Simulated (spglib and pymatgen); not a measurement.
```cif
data_Bi4Ca8O2
_chemical_formula_sum 'Ca8 Bi4 O2'
_space_group_name_H-M_alt 'I4/mmm'
_space_group_IT_number 139
_space_group_name_Hall '-I 4 2'
_cell_length_a 4.75323
_cell_length_b 4.75323
_cell_length_c 16.53793
_cell_angle_alpha 90.000
_cell_angle_beta 90.000
_cell_angle_gamma 90.000
loop_
_atom_site_label
_atom_site_type_symbol
_atom_site_symmetry_multiplicity
_atom_site_Wyckoff_symbol
_atom_site_fract_x
_atom_site_fract_y
_atom_site_fract_z
_atom_site_occupancy
Ca1 Ca 4 e 0.00000 0.00000 0.33728 1
Ca2 Ca 4 c 0.00000 0.50000 0.00000 1
Bi1 Bi 4 e 0.00000 0.00000 0.14076 1
O1 O 2 b 0.00000 0.00000 0.50000 1
```

### Question
Decompose the zone-centre vibrations into irreducible representations and say which are IR or Raman active.

### Answer
Point group 4/mmm, 7 atoms in the primitive cell, 21 modes. Γ = 2A1g + 2Eg + 4A2u + B2u + 5Eu. Acoustic: A2u + Eu. IR active: 3A2u + 4Eu. Raman active: 2A1g + 2Eg. Silent: B2u. (Labels as in phonopy's character tables, standard setting.)

### Question
Which tensor components does the point group allow?

### Answer
```
Quantity                                                                                Value
------------------------  -------------------------------------------------------------------
Point group                                                                             4/mmm
Centre of inversion                                                                       yes
Chiral (Sohncke) group                                                                     no
Spontaneous polarisation                                                            forbidden
Dielectric tensor                                       2 independent; non-zero ε11, ε22, ε33
Piezoelectric tensor                                                                 all zero
Elastic tensor            6 independent; non-zero C11, C12, C13, C22, C23, C33, C44, C55, C66
```

(Cartesian frame: a along x, b in the xy plane; Voigt indices.)

The structure is the DFT-relaxed one (GGA, GGA+U or r2SCAN) of Materials Project entry mp-551873. Analysis: spglib and pymatgen, 0.01 Å.
